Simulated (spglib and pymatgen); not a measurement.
Space group I4/mcm (No. 140); a = b = 5.0773 Å, c = 12.7020 Å, α = β = γ = 90.00°

| atom | site | symmetry | x | y | z |
|---|---|---|---|---|---|
| Al | 4c | 4/m.. | 0.0000 | 0.0000 | 0.0000 |
| Tl | 4b | -42m | 0.0000 | 0.5000 | 0.2500 |
| F | 8f | 4.. | 0.0000 | 0.0000 | 0.1397 |
| F | 8h | m.2m | 0.2042 | 0.2958 | 0.0000 |

**Question.** Generate every atomic position in the conventional cell.

**Answer.** 24 atoms, in fractional coordinates:

```json
[
 {"atom": "Al", "x": "0.0000", "y": "0.0000", "z": "0.0000"},
 {"atom": "Al", "x": "0.0000", "y": "0.0000", "z": "0.5000"},
 {"atom": "Al", "x": "0.5000", "y": "0.5000", "z": "0.0000"},
 {"atom": "Al", "x": "0.5000", "y": "0.5000", "z": "0.5000"},
 {"atom": "Tl", "x": "0.0000", "y": "0.5000", "z": "0.2500"},
 {"atom": "Tl", "x": "0.0000", "y": "0.5000", "z": "0.7500"},
 {"atom": "Tl", "x": "0.5000", "y": "0.0000", "z": "0.2500"},
 {"atom": "Tl", "x": "0.5000", "y": "0.0000", "z": "0.7500"},
 {"atom": "F", "x": "0.0000", "y": "0.0000", "z": "0.1397"},
 {"atom": "F", "x": "0.0000", "y": "0.0000", "z": "0.3603"},
 {"atom": "F", "x": "0.0000", "y": "0.0000", "z": "0.6397"},
 {"atom": "F", "x": "0.0000", "y": "0.0000", "z": "0.8603"},
 {"atom": "F", "x": "0.5000", "y": "0.5000", "z": "0.1397"},
 {"atom": "F", "x": "0.5000", "y": "0.5000", "z": "0.3603"},
 {"atom": "F", "x": "0.5000", "y": "0.5000", "z": "0.6397"},
 {"atom": "F", "x": "0.5000", "y": "0.5000", "z": "0.8603"},
 {"atom": "F", "x": "0.2042", "y": "0.2958", "z": "0.0000"},
 {"atom": "F", "x": "0.2042", "y": "0.7042", "z": "0.5000"},
 {"atom": "F", "x": "0.2958", "y": "0.2042", "z": "0.5000"},
 {"atom": "F", "x": "0.2958", "y": "0.7958", "z": "0.0000"},
 {"atom": "F", "x": "0.7042", "y": "0.2042", "z": "0.0000"},
 {"atom": "F", "x": "0.7042", "y": "0.7958", "z": "0.5000"},
 {"atom": "F", "x": "0.7958", "y": "0.2958", "z": "0.5000"},
 {"atom": "F", "x": "0.7958", "y": "0.7042", "z": "0.0000"}
]
```

Coordinates from mp-557233 of the Materials Project (computed, not measured). (spglib and pymatgen; tolerance 0.01 Å.)
